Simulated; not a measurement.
# Stack of 1T-NbSTe under 2H-ZrBr2, upper layer turned by 180° in a perpendicular field, part 3 of 3

Wanted: the out-of-plane response of the stack of 1T-NbSTe under 2H-ZrBr2, upper layer turned by 180°. A positive field points along +c.

Plane-wave DFT, r2SCAN-D4, built-in PAW.

So far. Step 6 (Single point, field 0.1 V/Å): The dipole is 0.103 e·Å, 0.0732 e·Å from its value without field. Step 7 (Atoms held, field 0.2 V/Å): The dipole is 0.177 e·Å, 0.146 e·Å from its value without field.

## (8) Atoms held, field 0.3 V/Å

input.yaml reads:

```yaml
crystal:
  lattice:
    - [3.541914018, 0.0, 0.0]
    - [-1.770957009, 3.0673875176, 0.0]
    - [0.0, 0.0, 28.1523854705]
  atoms:
    - { symbol: Te, position: [0.6666666667, 0.3333333333, 0.3196887173], spin: -0.02 }
    - { symbol: Nb, position: [0.0, 0.0, 0.3882722129], spin: 0.25 }
    - { symbol: S, position: [0.3333333333, 0.6666666667, 0.4379051339], spin: 0.02 }
    - { symbol: Br, position: [0.0, 0.0, 0.5506597102] }
    - { symbol: Zr, position: [0.3333333333, 0.6666666667, 0.6152302921] }
    - { symbol: Br, position: [0.0, 0.0, 0.6803112827] }
magnetization:
  spin_polarized: true
kpoints:
  mp_grid: { grid: [12, 12, 1] }
  band_path:
    path: [[0, 0, 0], [0.5, 0, 0], [0.33333333, 0.33333333, 0], [0, 0, 0]]
    npoints: 16
hamiltonian:
  xc: r2scan
  dispersion: d4
scf:
  occupations: { method: fermi_dirac, width: 0.05 }
  convergence: { dr2_threshold: 1.0e-10 }
efield:
  axis: 3
  dipole_correction: true
  ramp_position: 0.9584
  ramp_width: 0.0769
  amplitude: 0.3
output:
  dos: { projected: true, e_range: [-6, 5] }
  bader: true
  write_potential: true
  write_density: true
  volumetric_format: npy
  elf: true
```

Started as:

```
$ dft run input.yaml --threads 4 --pin off --max-ram 12288MiB --backend cpu --events-out ev --progress --plain --runs-dir out
```

Numbers of over 12 decimals in the logs are rounded to 6 here.

The log of the run:

```text
[...]
Crystal: 6 atoms, lattice volume = 305.859 Å³
Basis set: ecut = 500 eV, 7819 PW (Γ), exchange–correlation on 108×108×864 points (64 copies of the dense FFT grid, shifted against one another)
Bands: 37, of which v1, the nominal top of the filled ones, is band 31 counted from 1 (30 counted from 0)
Symmetry: 6 space group operations
[...]
--- Bader charges: 6 sites ---
  site symbol  charge [e]  shift [e]    m [muB]
     0     Te     -0.5926     0.0003    -0.0004
     1     Nb      1.5246     0.0012     0.3611
     2      S     -0.9961     0.0009     0.0583
     3     Br     -0.6573     0.0004     0.0009
     4     Zr      1.3920     0.0007     0.0001
     5     Br     -0.6706     0.0004     0.0000
  estimated error of the sums over rays = 7.6e-4 e
[key lines of the parts left out:]
SCF converged after 23 iterations
Magnetization: 0.4201 μB (30.7100 up, 30.2900 down)
Free energy (F): -22252.558811 eV
Fermi energy:    2.405337 eV
Dipole field:    D = 0.147889 V/Å  (p = 0.249976 e·Å, saw-weighted, corrected)
```

Run time: 1.7 min. Hardware: 4 threads of Arm Neoverse V1, shared host; peak memory 1.6 GiB; 6.9 min of CPU time.

The dipole is 0.250 e·Å, 0.220 e·Å from its value without field.

## (9) Response, atoms held

This step: plane-wave DFT, r2SCAN-D4, built-in PAW; response to a field along the normal, atoms held.

The dipoles give the slope, and the difference of two potentials shows where the field is screened.

Numbers from this step:

- equivalent conductor thickness p/(ε₀AE): 12.18 Å
- distance between the outer atoms: 10.15 Å

Table of dipole of the cell by applied field:

| applied field (V/Å) | dipole of the cell (e·Å) |
| --- | --- |
| -0.050 | -0.00637 |
| 0.000 | 0.0302 |
| 0.050 | 0.0667 |
| 0.100 | 0.103 |
| 0.200 | 0.177 |
| 0.300 | 0.250 |

Table of total moment by applied field:

| applied field (V/Å) | total moment (μB) |
| --- | --- |
| -0.050 | 0.400 |
| 0.000 | 0.404 |
| 0.050 | 0.407 |
| 0.100 | 0.410 |
| 0.200 | 0.415 |
| 0.300 | 0.420 |

Local field over the applied field, running mean. From the potentials at -0.05 and 0.05 V/Å; running mean over 2.5 Å. The local field over applied field by z:

| z (Å) | local field over applied field |
| --- | --- |
| 5 | 0.993 |
| 6 | 0.943 |
| 7 | 0.728 |
| 8 | 0.385 |
| 9 | 0.0974 |
| 10 | 0.0258 |
| 11 | 0.0205 |
| 12 | 0.0176 |
| 13 | 0.0214 |
| 14 | 0.0258 |
| 15 | 0.0143 |
| 16 | -0.00311 |
| 17 | 0.0524 |
| 18 | 0.0952 |
| 19 | 0.192 |
| 20 | 0.458 |
| 21 | 0.791 |
| 22 | 0.966 |
| 23 | 0.996 |

Electrons, planar mean, per unit field. Induced electron density against z:

| z (Å) | induced electron density (e/Å³ per V/Å) |
| --- | --- |
| 5 | 3.0e-5 |
| 6 | 2.7e-4 |
| 7 | 0.00176 |
| 8 | 0.00300 |
| 9 | 8.0e-4 |
| 10 | -4.8e-4 |
| 11 | 0.00103 |
| 12 | 1.1e-4 |
| 13 | -1.9e-4 |
| 14 | 2.5e-5 |
| 15 | 1.5e-4 |
| 16 | 1.7e-4 |
| 17 | -7.2e-4 |
| 18 | 6.2e-4 |
| 19 | -7.3e-4 |
| 20 | -0.00344 |
| 21 | -0.00125 |
| 22 | -1.5e-4 |
| 23 | -1.6e-5 |

By hand: between -0.05 and 0.05 V/Å the dipole changes by 0.07312 e·Å, a slope of 0.7312 e·Å²/V. A perfect conductor of thickness t has p = ε₀AEt, so t = 180.95 × 0.7312 / 10.864 = 12.18 Å (e/ε₀ = 180.95 V·Å, A in Å²).

The induced dipole is that of a conductor 12.18 Å thick.

## (10) Varying the input: scf.n_extra_bands = 2

This step: plane-wave DFT, r2SCAN-D4, built-in PAW.

A run with a changed input: it repeats the earlier run at 0.05 V/Å with scf.n_extra_bands to 2.

Changes to input.yaml since step 8:

```diff
@@ -25,2 +25,3 @@
   convergence: { dr2_threshold: 1.0e-10 }
+  n_extra_bands: 2
 efield:
@@ -28,8 +29,6 @@
   dipole_correction: true
-  ramp_position: 0.9584
-  ramp_width: 0.0769
-  amplitude: 0.3
+  ramp_position: 0.97
+  ramp_width: 0.06
+  amplitude: 0.05
 output:
-  dos: { projected: true, e_range: [-6, 5] }
-  bader: true
   write_potential: true
@@ -37,2 +36 @@
   volumetric_format: npy
-  elf: true
```

The log of the run:

```text
Warning: the band count 33 (scf.n_extra_bands) hosts the net moment |M| = 0.2500 μB (N_el = 61) but caps the reachable moment at 2·n_bands − N_el = 5.0000 μB, below the 37 bands that the automatic rule leaves for it — a moment growing past the seed, or the majority channel's smearing tail, pins there with fewer empty majority states than that count leaves; raise or omit scf.n_extra_bands unless the cap is intended
[...]
Crystal: 6 atoms, lattice volume = 305.859 Å³
Basis set: ecut = 500 eV, 7819 PW (Γ), exchange–correlation on 108×108×864 points (64 copies of the dense FFT grid, shifted against one another)
Bands: 33, of which v1, the nominal top of the filled ones, is band 31 counted from 1 (30 counted from 0)
Symmetry: 6 space group operations
k-points: 19 of 144 (time reversal used)
[...]
Starting moments: Σ|m| = 0.29 μB on 3 of 6 sites
[...]
SCF iter   1: F=—  HF=-22250.664792 eV  |F-HF|=—  |Δ(HF+E_count)|=         —  Δρ=1.43e-2 (↑1.43e-2 ↓1.38e-2)  dr2=4.26e0  dr2_τ=3.65e-2  dr2_m=1.32e-3  M=0.184 μB ∫|m|=0.223 μB  β_m=1.00  ethr=3.10e-3  p=-0.000 e·Å  D=-1.82e-9 V/Å  ΔV_dip=0.00 eV  dr2_dipole=1.02e-3  V_vac-E_F(+/−)=6.04/4.75 eV  ⟨swp⟩=8.5  Hψ=6150  notcnv=0
[...]
SCF iter  22: F=-22252.519231 eV  HF=-22252.519231 eV  |F-HF|=1.24e-10  |Δ(HF+E_count)|=  4.80e-10  Δρ=3.86e-8 (↑2.64e-8 ↓3.86e-8)  dr2=1.99e-11  dr2_τ=2.96e-13  dr2_m=1.45e-12  M=0.407 μB ∫|m|=0.479 μB  ethr=1.00e-12  p=0.067 e·Å  D=3.95e-2 V/Å  ΔV_dip=-1.11 eV  dr2_dipole=2.04e-12  V_vac-E_F(+/−)=4.31/4.14 eV  ⟨swp⟩=3.4  Hψ=5168  notcnv=0
SCF 1 converged in 22 iterations: F = -22252.519231 eV  dr2 = 1.99e-11
[...]
SCF converged after 22 iterations
Magnetization: 0.4067 μB (30.7034 up, 30.2966 down)
Absolute magnetization: 0.4804 μB (∫|ρ↑−ρ↓|, with the PAW one-centre terms)
[...]
Per-site moments (μB) at R_I (Å): [(-0.020740, 1.160120), (0.252725, 1.021646), (0.015303, 1.021646), (-4.290355095254411e-5, 1.128636), (-5.030983378023532e-5, 1.128636), (1.8635746890644147e-5, 1.132583)]
Free energy (F): -22252.519231 eV
[...]
Internal energy: -22252.498345 eV  (E = F + TS)
E sigma→0 (E₀):  -22252.508788 eV
Entropy (-TS):   -0.020886 eV (-3.481 meV/atom)
Fermi energy:    2.440703 eV
Dipole field:    D = 0.039494 V/Å  (p = 0.066756 e·Å, saw-weighted, corrected)
Work function:   not extracted (applied field tilts the vacuum); planar V_es + V_field profile in the machine report
[...]
--- Band table (eV; the first three rows and the last of 38) ---
  k-point 0 ↑: bands = [... 27 lower, 2.0527, 2.1629, 2.1629, 2.8406, 3.0054, 3.0054]
  k-point 1 ↑: bands = [... 27 lower, 1.6282, 1.8813, 2.0522, 2.5036, 3.2840, 3.3843]
  k-point 2 ↑: bands = [... 27 lower, 0.5652, 1.4953, 1.9730, 2.2609, 3.4830, 3.6365]
  k-point 18 ↓: bands = [... 27 lower, -0.9809, -0.6147, 2.5717, 3.6272, 3.7211, 3.8300]
```

It took 85 s on 4 threads; peak memory 1.6 GiB.

Numbers from this step:

```yaml
energy_at_zero_smearing: -22252.5088 eV
total_moment: 0.4067 μB
site_moments: -0.02074, 0.2527, 0.01530, -4.29e-5, -5.03e-5, 1.86e-5 μB
dipole_along_the_normal: 0.06676 e·Å
```

Deep bands are left out, so band numbers here count from the lowest band kept and differ from the log's. Electronic bands along the path, in eV, zero at the Fermi level; # counts the bands kept:

| point | up #11 | up #12 | up #13 | up #14 | down #11 | down #12 | down #13 | down #14 |
| --- | --- | --- | --- | --- | --- | --- | --- | --- |
| Γ | -0.39 | -0.28 | -0.28 | 0.40 | -0.36 | 0.16 | 0.16 | 0.55 |
| halfway | -2.15 | -1.17 | -0.69 | -0.50 | -2.11 | -1.02 | -0.68 | -0.14 |
| M | -2.71 | -1.17 | -1.05 | -0.85 | -2.68 | -1.16 | -0.95 | -0.59 |
| halfway | -2.89 | -2.70 | -0.44 | -0.02 | -2.83 | -2.66 | -0.44 | 0.29 |
| K | -3.45 | -3.11 | 0.13 | 0.87 | -3.42 | -3.06 | 0.13 | 1.19 |
| halfway | -2.37 | -1.90 | -0.60 | -0.12 | -2.30 | -1.82 | -0.60 | 0.26 |
| Γ | -0.39 | -0.28 | -0.28 | 0.40 | -0.36 | 0.16 | 0.16 | 0.55 |

| quantity | this run | earlier run | difference |
| --- | --- | --- | --- |
| dipole along the normal (e·Å) | 0.06676 | 0.06675 | 7.8e-6 |
| total moment (μB) | 0.4067 | 0.4067 | -4.3e-6 |

Nothing in the table moves by 0.01 in its unit (for the dipole 0.5 % and 5e-5 e·Å).

## (11) Varying the input: crystal.symmetry = {"detect": false}

Another changed input: it repeats the earlier run at 0.05 V/Å with crystal.symmetry to detect: false.

Changes to input.yaml since step 10:

```diff
@@ -12,2 +12,3 @@
     - { symbol: Br, position: [0.0, 0.0, 0.6803112827] }
+  symmetry: { detect: false }
 magnetization:
@@ -25,3 +26,2 @@
   convergence: { dr2_threshold: 1.0e-10 }
-  n_extra_bands: 2
 efield:
```

The log of the run:

```text
[...]
Crystal: 6 atoms, lattice volume = 305.859 Å³
Basis set: ecut = 500 eV, 7819 PW (Γ), exchange–correlation on 108×108×864 points (64 copies of the dense FFT grid, shifted against one another)
Bands: 37, of which v1, the nominal top of the filled ones, is band 31 counted from 1 (30 counted from 0)
Symmetry: 1 space group operations
k-points: 74 of 144 (time reversal used)
[...]
Starting moments: Σ|m| = 0.29 μB on 3 of 6 sites
[...]
SCF iter   1: F=—  HF=-22251.014899 eV  |F-HF|=—  |Δ(HF+E_count)|=         —  Δρ=1.37e-2 (↑1.37e-2 ↓1.33e-2)  dr2=3.93e0  dr2_τ=3.22e-2  dr2_m=1.11e-3  M=0.188 μB ∫|m|=0.217 μB  β_m=1.00  ethr=3.10e-3  p=-0.000 e·Å  D=-1.82e-9 V/Å  ΔV_dip=0.00 eV  dr2_dipole=4.27e-5  V_vac-E_F(+/−)=6.02/4.73 eV  ⟨swp⟩=10.0  Hψ=27431  notcnv=0
[...]
SCF iter  22: F=-22252.519231 eV  HF=-22252.519231 eV  |F-HF|=1.02e-10  |Δ(HF+E_count)|=  2.04e-10  Δρ=7.58e-8 (↑7.58e-8 ↓6.67e-8)  dr2=6.04e-12  dr2_τ=1.70e-12  dr2_m=1.35e-11  M=0.407 μB ∫|m|=0.479 μB  ethr=1.00e-12  p=0.067 e·Å  D=3.95e-2 V/Å  ΔV_dip=-1.11 eV  dr2_dipole=1.62e-12  V_vac-E_F(+/−)=4.31/4.14 eV  ⟨swp⟩=8.5  Hψ=22500  notcnv=0
SCF 1 converged in 22 iterations: F = -22252.519231 eV  dr2 = 6.04e-12
[...]
SCF converged after 22 iterations
Magnetization: 0.4068 μB (30.7034 up, 30.2966 down)
Absolute magnetization: 0.4804 μB (∫|ρ↑−ρ↓|, with the PAW one-centre terms)
[...]
Per-site moments (μB) at R_I (Å): [(-0.020742, 1.160120), (0.252739, 1.021646), (0.015304, 1.021646), (-4.289109661585954e-5, 1.128636), (-5.024799692056491e-5, 1.128636), (1.863376477793093e-5, 1.132583)]
Free energy (F): -22252.519231 eV
[...]
Internal energy: -22252.498345 eV  (E = F + TS)
E sigma→0 (E₀):  -22252.508788 eV
Entropy (-TS):   -0.020886 eV (-3.481 meV/atom)
Fermi energy:    2.440703 eV
Dipole field:    D = 0.039491 V/Å  (p = 0.066751 e·Å, saw-weighted, corrected)
Work function:   not extracted (applied field tilts the vacuum); planar V_es + V_field profile in the machine report
[...]
--- Band table (eV; the first three rows and the last of 148) ---
  k-point 0 ↑: bands = [... 27 lower, 2.0527, 2.1629, 2.1629, 2.8405, 3.0054, 3.0054, 3.8888, 3.8888, ... 2 higher]
  k-point 1 ↑: bands = [... 27 lower, 1.6282, 1.8813, 2.0522, 2.5036, 3.2840, 3.3843, 3.8344, 3.9435, ... 2 higher]
  k-point 2 ↑: bands = [... 27 lower, 0.5652, 1.4953, 1.9730, 2.2609, 3.4830, 3.6365, 3.8313, 4.1316, ... 2 higher]
  k-point 73 ↓: bands = [... 27 lower, -0.2360, 1.2856, 1.4909, 1.8459, 4.3359, 4.7288, 5.1314, 5.2844, ... 2 higher]
```

It took 4.6 min on 4 threads; peak memory 2.9 GiB; 18 min of CPU time.

Numbers from this step:

```yaml
total_moment: 0.4068 μB
site_moments: -0.02074, 0.2527, 0.01530, -4.29e-5, -5.02e-5, 1.86e-5 μB
dipole_along_the_normal: 0.06675 e·Å
```

Deep bands are left out, so band numbers here count from the lowest band kept and differ from the log's. Electronic bands along the path, in eV, zero at the Fermi level; # counts the bands kept:

(Unchanged from step 10.)

| quantity | this run | earlier run | difference |
| --- | --- | --- | --- |
| dipole along the normal (e·Å) | 0.06675 | 0.06675 | 3.1e-6 |
| total moment (μB) | 0.4068 | 0.4067 | 1.8e-5 |

Nothing in the table moves by 0.01 in its unit (for the dipole 0.5 % and 5e-5 e·Å).

## (12) What came out

| Property | Result |
| --- | --- |
| gap without field | none |
| work function, upper face | 3.98 eV |
| step between the vacuum levels | -0.503 eV |
| equivalent conductor thickness, atoms held | 12.2 Å |

**Reading.** The induced dipole equals that of a perfect conductor 12.18 Å thick, while the outer atoms lie 10.15 Å apart. The two faces differ: the vacuum level above lies 0.50 eV lower than the one below. There is no gap over 0.03 eV, with or without the field. For an open d or f shell that can be the fault of a semilocal functional without a Hubbard term. The magnetic order is the one reached from the typed start; other orders were not compared. Spin-orbit coupling is left out, which matters for the bands of elements this heavy.

[Logs are printed without paths, hosts, clocks, repeated set-up lines and the standing remarks that a program may print on its own settings, such as how far it seeks lower states.]

[Hosts, paths, dates, database ids (printed as entryN), source tags and the programs' standing remarks are cut or masked in the printed files.]

[Maps of the electrostatic potential energy from the program leave out the sawtooth potential of an applied field or a dipole correction, so their vacuum need not be flat; planar profiles and work functions include it.]
